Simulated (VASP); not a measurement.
# VSe2: structure and properties in VASP, part 4 of 14

Aim: relax VSe2, then compute properties on the relaxed cell. The start is a computed cell from the Materials Project.

VASP 6.6.1, plane waves and PAW; the level of theory is named at each step.

So far, largest spin moment in the PAW sphere (μB): 1.42 in steps 2, 3 and 4.

### Step 5. Magnetic order: antiferromagnetic, q = (1/2, 1/2, 0)

Level of this step: PBEsol, DFT+U (V d 5 eV), spin-polarised from an antiferromagnetic start; plane waves and PAW (V_sv, Se) (VASP).

Next, a pattern with opposite moments, which needs a doubled cell; q is given in the reciprocal vectors of the primitive cell.

Contents of INCAR:

```
SYSTEM = VSe2
PREC = Accurate
ENCUT = 400
EDIFF = 1E-06
NELM = 100
ISMEAR = 0
SIGMA = 0.05
LREAL = .FALSE.
ALGO = Normal
GGA = PS
NBANDS = 34
ISPIN = 2
MAGMOM = 2 -2 0 0 0 0
LDAU = .TRUE.
LDAUTYPE = 2
LDAUL = 2 -1
LDAUU = 5 0
LDAUJ = 0 0
LDAUPRINT = 1
LASPH = .TRUE.
LMAXMIX = 4
LORBIT = 11
LWAVE = .FALSE.
LCHARG = .FALSE.
KPAR = 8
ISIF = 2
```

Contents of POSCAR:

```
VSe2
1.0
    6.8526184432      0.0000000000      0.0000000000
    1.7131546108      2.9672708271      0.0000000000
    0.0000000000      0.0000000000      6.3497077700
V Se
2 4
Direct
    0.0000000000      0.0000000000      0.0000000000
    0.5000000000      0.0000000000      0.0000000000
    0.1666666700      0.3333333300      0.7587290600
    0.6666666700      0.3333333300      0.7587290600
    0.8333333300      0.6666666700      0.2412709400
    0.3333333300      0.6666666700      0.2412709400
```

Contents of KPOINTS:

```
Automatic mesh
0
Gamma
8 8 4
0 0 0
```

The projector-augmented-wave data sets are V_sv and Se (PBE family, release 64).

Run with:

```console
$ mpirun -np 8 vasp_std
```

The program printed:

```text
[... set-up lines as in an earlier step ...]
 entering main loop
       N       E                     dE             d eps       ncg     rms          rms(c)
DAV:   1     0.428785583235E+03    0.42879E+03   -0.22027E+04 14200   0.115E+03
DAV:   2     0.373327429186E+00   -0.42841E+03   -0.40974E+03 13876   0.347E+02
DAV:   3    -0.353563977063E+02   -0.35730E+02   -0.34503E+02 15644   0.900E+01
DAV:   4    -0.363065484317E+02   -0.95015E+00   -0.94456E+00 14578   0.137E+01
DAV:   5    -0.363175002184E+02   -0.10952E-01   -0.10944E-01 14588   0.168E+00    0.299E+01
DAV:   6    -0.390122066614E+02   -0.26947E+01   -0.63599E+01 15016   0.630E+01    0.363E+01
DAV:   7    -0.301811495350E+02    0.88311E+01   -0.66554E+01 14596   0.671E+01    0.122E+01
DAV:   8    -0.294592034667E+02    0.72195E+00   -0.76124E+00 13140   0.136E+01    0.585E+00
DAV:   9    -0.297009425632E+02   -0.24174E+00   -0.25687E+00 13114   0.649E+00    0.303E+00
DAV:  10    -0.298763648685E+02   -0.17542E+00   -0.34421E-01 13072   0.371E+00    0.188E+00
DAV:  11    -0.299792728103E+02   -0.10291E+00   -0.83686E-02 13412   0.224E+00    0.827E-01
DAV:  12    -0.300075677629E+02   -0.28295E-01   -0.21158E-02 14328   0.939E-01    0.564E-01
DAV:  13    -0.300218101969E+02   -0.14242E-01   -0.13035E-02 12682   0.659E-01    0.416E-01
DAV:  14    -0.300333355905E+02   -0.11525E-01   -0.26370E-02 12770   0.967E-01    0.271E-01
DAV:  15    -0.300373070369E+02   -0.39714E-02   -0.66833E-03 12908   0.526E-01    0.178E-01
DAV:  16    -0.300399281978E+02   -0.26212E-02   -0.43668E-03 13554   0.374E-01    0.166E-01
DAV:  17    -0.300416612710E+02   -0.17331E-02   -0.28933E-03 12742   0.294E-01    0.147E-01
DAV:  18    -0.300432827288E+02   -0.16215E-02   -0.30236E-03 12850   0.298E-01    0.138E-01
DAV:  19    -0.300461413771E+02   -0.28586E-02   -0.14643E-02 13440   0.676E-01    0.121E-01
DAV:  20    -0.300489301971E+02   -0.27888E-02   -0.55991E-02 12840   0.133E+00    0.111E-01
DAV:  21    -0.300507526775E+02   -0.18225E-02   -0.31785E-03 14060   0.360E-01    0.637E-02
DAV:  22    -0.300512530836E+02   -0.50041E-03   -0.33657E-03 14248   0.345E-01    0.489E-02
DAV:  23    -0.300515538630E+02   -0.30078E-03   -0.11409E-03 12880   0.196E-01    0.410E-02
DAV:  24    -0.300517118208E+02   -0.15796E-03   -0.48274E-03 13720   0.428E-01    0.408E-02
DAV:  25    -0.300519063266E+02   -0.19451E-03   -0.35608E-04 12644   0.123E-01    0.198E-02
DAV:  26    -0.300519417488E+02   -0.35422E-04   -0.27955E-04 14108   0.116E-01    0.138E-02
DAV:  27    -0.300519554803E+02   -0.13731E-04   -0.17321E-04 14156   0.783E-02    0.895E-03
DAV:  28    -0.300519595363E+02   -0.40560E-05   -0.61636E-05 12872   0.502E-02    0.533E-03
DAV:  29    -0.300519632387E+02   -0.37024E-05   -0.49727E-06 12576   0.150E-02    0.240E-03
DAV:  30    -0.300519636895E+02   -0.45082E-06   -0.91089E-06 11584   0.195E-02
   1 F= -.30051964E+02 E0= -.30051256E+02  d E =-.141569E-02  mag=    -0.0000
```

Elapsed: 96 s, on 8 MPI ranks of Intel Xeon 6975P-C (Granite Rapids), shared host; peak memory 4.1 GiB; 10 min of CPU time.

Parts of OUTCAR (step 5):

```text
   k-points           NKPTS =     90   k-points in BZ     NKDIM =     90   number of bands    NBANDS=     34

   ENCUT  =  400.0 eV  29.40 Ry    5.42 a.u.  11.17  5.59 10.35*2*pi/ulx,y,z

   NELECT =      50.0000    total number of electrons

atom =   1  type =  1  l = 2

 onsite density matrix

spin component  1

  0.3501 -0.0630  0.1908 -0.0114 -0.0696
 -0.0630  0.3703 -0.0625 -0.0359 -0.0841
  0.1908 -0.0625  0.7496  0.1083 -0.1102
 -0.0114 -0.0359  0.1083  0.4117 -0.0630
 -0.0696 -0.0841 -0.1102 -0.0630  0.2698

spin component  2

  0.1355  0.0051 -0.0103 -0.1001 -0.0047
  0.0051  0.2274 -0.0024  0.0169 -0.0942
 -0.0103 -0.0024  0.0461  0.0041  0.0059
 -0.1001  0.0169  0.0041  0.2079  0.0051
 -0.0047 -0.0942  0.0059  0.0051  0.1302

 occupancies and eigenvectors

  o =  0.0431  v =  0.0000  0.0000  0.0000  0.0000  0.0000 -0.2644  0.0871 -0.9362 -0.1509  0.1527      0.0000  0.0000  0.0000  0.0000  0.0000  0.0000  0.0000  0.0000  0.0000  0.0000
  o =  0.0633  v =  0.0000  0.0000  0.0000  0.0000  0.0000  0.6397 -0.2886 -0.3483  0.4998 -0.3693      0.0000  0.0000  0.0000  0.0000  0.0000  0.0000  0.0000  0.0000  0.0000  0.0000
  o =  0.0758  v =  0.0000  0.0000  0.0000  0.0000  0.0000  0.4352  0.4264 -0.0000  0.2462  0.7538      0.0000  0.0000  0.0000  0.0000  0.0000  0.0000  0.0000  0.0000  0.0000  0.0000
  o =  0.1550  v = -0.4251 -0.4559 -0.0000 -0.2632 -0.7363  0.0000  0.0000  0.0000  0.0000  0.0000      0.0000  0.0000  0.0000  0.0000  0.0000  0.0000  0.0000  0.0000  0.0000  0.0000
  o =  0.2760  v =  0.0000  0.0000  0.0000  0.0000  0.0000 -0.5205 -0.3989  0.0475  0.6910  0.3005      0.0000  0.0000  0.0000  0.0000  0.0000  0.0000  0.0000  0.0000  0.0000  0.0000
  o =  0.2781  v =  0.7403 -0.1180 -0.4621  0.2044 -0.4274  0.0000  0.0000  0.0000  0.0000  0.0000      0.0000  0.0000  0.0000  0.0000  0.0000  0.0000  0.0000  0.0000  0.0000  0.0000
  o =  0.2888  v =  0.0000  0.0000  0.0000  0.0000  0.0000  0.2462 -0.7538 -0.0000 -0.4352  0.4264      0.0000  0.0000  0.0000  0.0000  0.0000  0.0000  0.0000  0.0000  0.0000  0.0000
  o =  0.4063  v = -0.2845 -0.4678 -0.1299  0.8102  0.1643  0.0000  0.0000  0.0000  0.0000  0.0000      0.0000  0.0000  0.0000  0.0000  0.0000  0.0000  0.0000  0.0000  0.0000  0.0000
  o =  0.4242  v =  0.2632 -0.7363  0.0000 -0.4251  0.4559  0.0000  0.0000  0.0000  0.0000  0.0000      0.0000  0.0000  0.0000  0.0000  0.0000  0.0000  0.0000  0.0000  0.0000  0.0000
  o =  0.8880  v = -0.3478  0.1314 -0.8773 -0.2277  0.2008  0.0000  0.0000  0.0000  0.0000  0.0000      0.0000  0.0000  0.0000  0.0000  0.0000  0.0000  0.0000  0.0000  0.0000  0.0000

atom =   2  type =  1  l = 2

 onsite density matrix

spin component  1

spin component  2

 occupancies and eigenvectors

  o =  0.0431  v = -0.2644  0.0871 -0.9362 -0.1509  0.1527  0.0000  0.0000  0.0000  0.0000  0.0000      0.0000  0.0000  0.0000  0.0000  0.0000  0.0000  0.0000  0.0000  0.0000  0.0000
  o =  0.0633  v =  0.6397 -0.2886 -0.3483  0.4998 -0.3693  0.0000  0.0000  0.0000  0.0000  0.0000      0.0000  0.0000  0.0000  0.0000  0.0000  0.0000  0.0000  0.0000  0.0000  0.0000
  o =  0.0758  v =  0.4352  0.4264 -0.0000  0.2462  0.7538  0.0000  0.0000  0.0000  0.0000  0.0000      0.0000  0.0000  0.0000  0.0000  0.0000  0.0000  0.0000  0.0000  0.0000  0.0000
  o =  0.1550  v =  0.0000  0.0000  0.0000  0.0000  0.0000 -0.4251 -0.4559 -0.0000 -0.2632 -0.7363      0.0000  0.0000  0.0000  0.0000  0.0000  0.0000  0.0000  0.0000  0.0000  0.0000
  o =  0.2760  v = -0.5205 -0.3989  0.0475  0.6910  0.3005  0.0000  0.0000  0.0000  0.0000  0.0000      0.0000  0.0000  0.0000  0.0000  0.0000  0.0000  0.0000  0.0000  0.0000  0.0000
  o =  0.2781  v =  0.0000  0.0000  0.0000  0.0000  0.0000  0.7403 -0.1180 -0.4621  0.2044 -0.4274      0.0000  0.0000  0.0000  0.0000  0.0000  0.0000  0.0000  0.0000  0.0000  0.0000
  o =  0.2888  v =  0.2462 -0.7538 -0.0000 -0.4352  0.4264  0.0000  0.0000  0.0000  0.0000  0.0000      0.0000  0.0000  0.0000  0.0000  0.0000  0.0000  0.0000  0.0000  0.0000  0.0000
  o =  0.4063  v =  0.0000  0.0000  0.0000  0.0000  0.0000 -0.2845 -0.4678 -0.1299  0.8102  0.1643      0.0000  0.0000  0.0000  0.0000  0.0000  0.0000  0.0000  0.0000  0.0000  0.0000
  o =  0.4242  v =  0.0000  0.0000  0.0000  0.0000  0.0000  0.2632 -0.7363  0.0000 -0.4251  0.4559      0.0000  0.0000  0.0000  0.0000  0.0000  0.0000  0.0000  0.0000  0.0000  0.0000
  o =  0.8880  v =  0.0000  0.0000  0.0000  0.0000  0.0000 -0.3478  0.1314 -0.8773 -0.2277  0.2008      0.0000  0.0000  0.0000  0.0000  0.0000  0.0000  0.0000  0.0000  0.0000  0.0000

 E-fermi :   4.3927

 spin component 1
 k-point     1 :       0.0000    0.0000    0.0000
  band No.  band energies     occupation
    ...
     20       2.4531      1.00000
     21       2.7035      1.00000
     22       3.2962      1.00000
     23       4.0741      1.00000
     24       4.1410      1.00000
     25       5.0300      0.00000
     26       5.2593      0.00000
     27       5.2697      0.00000
     28       5.9571      0.00000
     29       6.2237      0.00000
    ...

 k-point     2 :       0.1250    0.0000    0.0000
  band No.  band energies     occupation
    ...
     20       2.4705      1.00000
     21       2.6497      1.00000
     22       3.3138      1.00000
     23       4.0367      1.00000
     24       4.2077      1.00000
     25       4.7439      0.00000
     26       4.9369      0.00000
     27       5.4728      0.00000
     28       5.9722      0.00000
     29       6.2840      0.00000
    ...

  Total        1.9197827      1.1294043      1.7032169     -0.6844878     -0.2499912      0.4335202
  in kB       23.8229307     14.0149819     21.1355266     -8.4939329     -3.1021864      5.3796309
  external PRESSURE =      19.6578131 kB  Pullay stress =       0.0000000 kB

 POSITION                                       TOTAL-FORCE (eV/Angst)
 -----------------------------------------------------------------------------------
      0.00000      0.00000      0.00000         0.000000      0.000000      0.000000
      3.42631      0.00000      0.00000        -0.000000      0.000000      0.000000
      1.71315      0.98909      4.81771        -0.057895      0.033426     -0.346348
      5.13946      0.98909      4.81771        -0.057895      0.033426     -0.346348
      6.85262      1.97818      1.53200         0.057895     -0.033426      0.346348
      3.42631      1.97818      1.53200         0.057895     -0.033426      0.346348
 -----------------------------------------------------------------------------------
    total drift:                                0.000000     -0.000000      0.000000

  FREE ENERGIE OF THE ION-ELECTRON SYSTEM (eV)
  ---------------------------------------------------
  free  energy   TOTEN  =       -30.0519636895 eV

  energy  without entropy=      -30.0505480031  energy(sigma->0) =      -30.05125585

 magnetization (x)
# of ion       s       p       d       tot
------------------------------------------
    1        0.013   0.013   1.399   1.425
    2       -0.013  -0.013  -1.399  -1.425
    3       -0.001  -0.060   0.003  -0.058
    4        0.001   0.060  -0.003   0.058
    5       -0.001  -0.060   0.003  -0.058
    6        0.001   0.060  -0.003   0.058
--------------------------------------------------
tot          0.000   0.000   0.000   0.000

[... 1 part as in an earlier step ...]

[... 14 further parts left out ...]
```

Numbers from this step:

| Quantity | Value |
| --- | --- |
| SCF cycles | 30 |
| irreducible k-points | 90 |
| Fermi energy | 4.393 eV |
| pressure | 1.966 GPa |

Spin moment in the PAW sphere by atom:

| atom | spin moment in the PAW sphere (μB) |
| --- | --- |
| V1 | 1.43 |
| V2 | -1.43 |
| Se3 | -0.06 |
| Se4 | 0.06 |
| Se5 | -0.06 |
| Se6 | 0.06 |

Force by atom:

| atom | x (eV/Å) | y (eV/Å) | z (eV/Å) | size |
| --- | --- | --- | --- | --- |
| V1 | 0.000 | 0.000 | 0.000 | 0.000 |
| V2 | 0.000 | 0.000 | 0.000 | 0.000 |
| Se3 | -0.058 | 0.033 | -0.346 | 0.353 |
| Se4 | -0.058 | 0.033 | -0.346 | 0.353 |
| Se5 | 0.058 | -0.033 | 0.346 | 0.353 |
| Se6 | 0.058 | -0.033 | 0.346 | 0.353 |

The energy lies -1.7 meV an atom from the first pattern. The run ends antiferromagnetic with a largest moment of 1.43 μB, and the mesh shows no gap.

### Step 6. The orders side by side

This step: collinear orders at PBEsol, DFT+U (V d 5 eV); plane waves and PAW (VASP 6.6.1).

No new run; the numbers come from the runs before.

Patterns, by row:

| start | atoms | energy less that of the first (meV/atom) | largest site moment (μB) | end state |
| --- | --- | --- | --- | --- |
| ferromagnetic | 3 | 0 | 1.42 | ferromagnetic |
| antiferromagnetic, q = (0, 0, 1/2) | 6 | 0.5 | 1.42 | antiferromagnetic |
| antiferromagnetic, q = (1/2, 1/2, 1/2) | 6 | -1.4 | 1.42 | antiferromagnetic |
| antiferromagnetic, q = (1/2, 1/2, 0) | 6 | -1.7 | 1.43 | antiferromagnetic |

The session goes on in this state: antiferromagnetic, q = (1/2, 1/2, 1/2). It is not the lowest: another run lies 0.30 meV an atom lower. Differences this small don't decide the order on unrelaxed cells.

(Continued in part 5 of 14.)

[Lines on the potential files, build, host, timing and source positions are cut from VASP's logs without a mark.]

[Logs are printed without paths, hosts, clocks, repeated set-up lines and the standing remarks that a program may print on its own settings, such as how far it seeks lower states.]

[Hosts, paths, dates, database ids (printed as entryN), source tags and the programs' standing remarks are cut or masked in the printed files.]

[A measured line is paired with the nearest computed mode of its activity, which favours agreement.]

[In band tables of VASP the shares of atoms and orbitals are scaled to a sum of 1 inside the atoms' spheres.]
